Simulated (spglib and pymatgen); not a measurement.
**In₅AgTe₈ structure problem**

An unreduced description of a crystal follows.

```
In5AgTe8
1.0
   -7.41905    -0.68753     4.98521
   -3.11050    -1.04124    11.38228
   -9.12413     6.69468     3.49962
Ag In Te
1 5 8
Cartesian
-11.72145   2.90007   8.82940
 -7.95426   3.16965   6.41239
 -8.79179  -0.86864  12.66960
 -7.79045   2.81604  10.72044
 -5.02375  -0.60014  10.25369
 -5.25245  -0.16306   5.86058
-11.50081   5.10433  13.49499
-15.15661   4.97717  16.15918
-15.77077   5.32024  11.56443
-12.41882   1.54345  15.33193
-12.66970   1.89585  11.25002
 -9.01647   1.87607  13.04267
-11.76610   5.69062   8.85272
 -9.16492   1.83540   8.51692
```

Problem. Find the space group, the conventional cell and the occupied Wyckoff positions.

Solution. Monoclinic, point group 2, Pearson symbol mS28; the primitive cell holds 14 atoms. Sites, in one of the equivalent choices of origin:

Space group C2 (No. 5); a = 8.961 Å, b = 12.576 Å, c = 8.965 Å, α = γ = 90.00°, β = 90.24°

```json
[
 {"atom": "In", "site": "2a", "symmetry": "2", "x": "0.0000", "y": "0.4888", "z": "0.0000"},
 {"atom": "In", "site": "2b", "symmetry": "2", "x": "0.5000", "y": "0.5112", "z": "0.5000"},
 {"atom": "In", "site": "2b", "symmetry": "2", "x": "0.5000", "y": "0.9986", "z": "0.5000"},
 {"atom": "In", "site": "4c", "symmetry": "1", "x": "0.2368", "y": "0.2495", "z": "0.2459"},
 {"atom": "Ag", "site": "2a", "symmetry": "2", "x": "0.0000", "y": "0.0017", "z": "0.0000"},
 {"atom": "Te", "site": "4c", "symmetry": "1", "x": "0.2443", "y": "0.8646", "z": "0.0193"},
 {"atom": "Te", "site": "4c", "symmetry": "1", "x": "0.2544", "y": "0.3656", "z": "0.5217"},
 {"atom": "Te", "site": "4c", "symmetry": "1", "x": "0.0284", "y": "0.1354", "z": "0.7538"},
 {"atom": "Te", "site": "4c", "symmetry": "1", "x": "0.0156", "y": "0.6348", "z": "0.2481"}
]
```

Coordinates from mp-1224268 of the Materials Project (computed, not measured). Analysis: spglib and pymatgen, 0.01 Å.
